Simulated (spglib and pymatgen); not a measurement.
**Tb₇NiI₁₂: a form to analyse**

```cif
data_I36Ni3Tb21
_chemical_formula_sum 'Tb21 Ni3 I36'
_space_group_name_H-M_alt 'R-3 :H'
_space_group_IT_number 148
_space_group_name_Hall '-R 3'
_cell_length_a 15.60540
_cell_length_b 15.60540
_cell_length_c 10.61918
_cell_angle_alpha 90.000
_cell_angle_beta 90.000
_cell_angle_gamma 120.000
loop_
_atom_site_label
_atom_site_type_symbol
_atom_site_symmetry_multiplicity
_atom_site_Wyckoff_symbol
_atom_site_fract_x
_atom_site_fract_y
_atom_site_fract_z
_atom_site_occupancy
Tb1 Tb 18 f 0.15495 0.04300 0.14255 1
Tb2 Tb 3 b 0.00000 0.00000 0.50000 1
Ni1 Ni 3 a 0.00000 0.00000 0.00000 1
I1 I 18 f 0.31368 0.23269 0.00568 1
I2 I 18 f 0.13156 0.18326 0.33911 1
```

Question: Which lines does a powder of this crystal give with Cu Kα radiation (λ = 1.54184 Å)?

Answer: Simulated powder pattern, Cu Kα, λ = 1.54184 Å (kinematic, ideal powder, no thermal factors, no anomalous dispersion; the 30 strongest lines at most, above 1 %, up to 2θ = 90°):

```csv
2θ (°),I/Imax (%),hkl
10.59,8.3,(1 0 -1 1)
11.34,24,(1 1 -2 0)
15.54,3.6,(0 2 -2 1)
19.28,4.3,(2 1 -3 1)+(3 -1 -2 1)
21.28,2.7,(2 0 -2 2)
24.18,3.1,(1 2 -3 2)+(3 -2 -1 2)
25.20,12,(1 3 -4 1)+(4 -3 -1 1)
27.67,11,(2 -1 -1 3)+(1 1 -2 3)
29.16,100,(4 -1 -3 2)+(3 1 -4 2)
30.02,6.2,(3 2 -5 1)+(5 -2 -3 1)
31.38,2.8,(0 4 -4 2)
33.47,5.9,(2 3 -5 2)+(5 -3 -2 2)
34.23,6.6,(0 5 -5 1)
34.43,3.8,(1 0 -1 4)
36.17,7.0,(2 4 -6 1)+(6 -4 -2 1)
37.33,2.9,(5 0 -5 2)
41.69,35,(1 3 -4 4)+(4 -3 -1 4)
41.74,35,(5 2 -7 0)+(2 5 -7 0)
49.36,3.7,(7 -5 -2 3)+(5 2 -7 3)
51.64,5.3,(0006)
51.73,17,(2 6 -8 2)+(8 -6 -2 2)
57.71,3.4,(7 1 -8 3)+(8 -7 -1 3)
60.32,4.5,(9 -6 -3 3)+(6 3 -9 3)
60.47,11,(8 -2 -6 4)+(6 2 -8 4)
66.59,2.6,(10 -9 -1 1)+(6 5 -11 1)
68.49,12,(5 2 -7 6)+(7 -5 -2 6)
68.55,12,(9 1 -10 2)+(11 -6 -5 2)
76.07,3.8,(4 -1 -3 8)+(3 1 -4 8)
76.16,8.2,(6 5 -11 4)+(10 -9 -1 4)
76.20,4.1,(3 9 -12 0)+(9 3 -12 0)
```

The structure is the DFT-relaxed one (GGA, GGA+U or r2SCAN) of Materials Project entry mp-1106228. (spglib and pymatgen; tolerance 0.01 Å.)
